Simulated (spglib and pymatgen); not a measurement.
**Mo2Se3S in P3m1**

```cif
data_Mo4S2Se6
_chemical_formula_sum 'Mo4 Se6 S2'
_space_group_name_H-M_alt 'P3m1'
_space_group_IT_number 156
_space_group_name_Hall 'P 3 -2"'
_cell_length_a 3.28471
_cell_length_b 3.28471
_cell_length_c 36.19536
_cell_angle_alpha 90.000
_cell_angle_beta 90.000
_cell_angle_gamma 120.000
loop_
_atom_site_label
_atom_site_type_symbol
_atom_site_symmetry_multiplicity
_atom_site_Wyckoff_symbol
_atom_site_fract_x
_atom_site_fract_y
_atom_site_fract_z
_atom_site_occupancy
Mo1 Mo 1 c 0.66667 0.33333 0.09460 1
Mo2 Mo 1 c 0.66667 0.33333 0.46930 1
Mo3 Mo 1 a 0.00000 0.00000 0.28150 1
Mo4 Mo 1 a 0.00000 0.00000 0.65760 1
Se1 Se 1 c 0.66667 0.33333 0.32760 1
Se2 Se 1 c 0.66667 0.33333 0.70350 1
Se3 Se 1 a 0.00000 0.00000 0.42320 1
Se4 Se 1 a 0.00000 0.00000 0.51530 1
Se5 Se 1 c 0.66667 0.33333 0.23540 1
Se6 Se 1 c 0.66667 0.33333 0.61150 1
S1 S 1 a 0.00000 0.00000 0.05260 1
S2 S 1 a 0.00000 0.00000 0.13670 1
```

Problem. Decompose the zone-centre vibrations into irreducible representations and say which are IR or Raman active.

Solution. Point group 3m, 12 atoms in the primitive cell, 36 modes. Γ = 12A1 + 12E. Acoustic: A1 + E. IR active: 11A1 + 11E. Raman active: 11A1 + 11E. Silent: none. (Labels as in phonopy's character tables, standard setting.)

Problem. State what symmetry allows for the dielectric, piezoelectric and elastic tensors.

Solution. 
```
Quantity                                                                                              Result
------------------------  ----------------------------------------------------------------------------------
Point group                                                                                               3m
Centre of inversion                                                                                       no
Chiral (Sohncke) group                                                                                    no
Spontaneous polarisation                                                               allowed, components z
Dielectric tensor                                                      2 independent; non-zero ε11, ε22, ε33
Piezoelectric tensor                          4 independent; non-zero d15, d16, d21, d22, d24, d31, d32, d33
Elastic tensor            6 independent; non-zero C11, C12, C13, C14, C22, C23, C24, C33, C44, C55, C56, C66
```

(Cartesian frame: a along x, b in the xy plane; Voigt indices.)

The structure is the DFT-relaxed one (GGA, GGA+U or r2SCAN) of Materials Project entry mp-1027483. (spglib and pymatgen; tolerance 0.01 Å.)
